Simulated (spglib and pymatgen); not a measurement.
## In2AsPt8 in P4/mmm

Space group P4/mmm (No. 123); a = 4.0099 Å, b = 4.0099 Å, c = 11.2085 Å, α = 90.00°, β = 90.00°, γ = 90.00°

| atom | site | symmetry | x | y | z |
|---|---|---|---|---|---|
| In | 2h | 4mm | 0.5000 | 0.5000 | 0.1804 |
| As | 1b | 4/mmm | 0.0000 | 0.0000 | 0.5000 |
| Pt | 2f | mmm. | 0.0000 | 0.5000 | 0.0000 |
| Pt | 4i | 2mm. | 0.0000 | 0.5000 | 0.3625 |
| Pt | 2g | 4mm | 0.0000 | 0.0000 | 0.1796 |

Problem. Expand the sites to the full conventional cell.

Solution. 11 atoms, in fractional coordinates:

```json
[
 {"atom": "In", "x": "0.5000", "y": "0.5000", "z": "0.1804"},
 {"atom": "In", "x": "0.5000", "y": "0.5000", "z": "0.8196"},
 {"atom": "As", "x": "0.0000", "y": "0.0000", "z": "0.5000"},
 {"atom": "Pt", "x": "0.0000", "y": "0.5000", "z": "0.0000"},
 {"atom": "Pt", "x": "0.5000", "y": "0.0000", "z": "0.0000"},
 {"atom": "Pt", "x": "0.0000", "y": "0.5000", "z": "0.3625"},
 {"atom": "Pt", "x": "0.0000", "y": "0.5000", "z": "0.6375"},
 {"atom": "Pt", "x": "0.5000", "y": "0.0000", "z": "0.3625"},
 {"atom": "Pt", "x": "0.5000", "y": "0.0000", "z": "0.6375"},
 {"atom": "Pt", "x": "0.0000", "y": "0.0000", "z": "0.1796"},
 {"atom": "Pt", "x": "0.0000", "y": "0.0000", "z": "0.8204"}
]
```

Structure: Materials Project mp-1102174, relaxed with DFT. (spglib and pymatgen; tolerance 0.01 Å.)
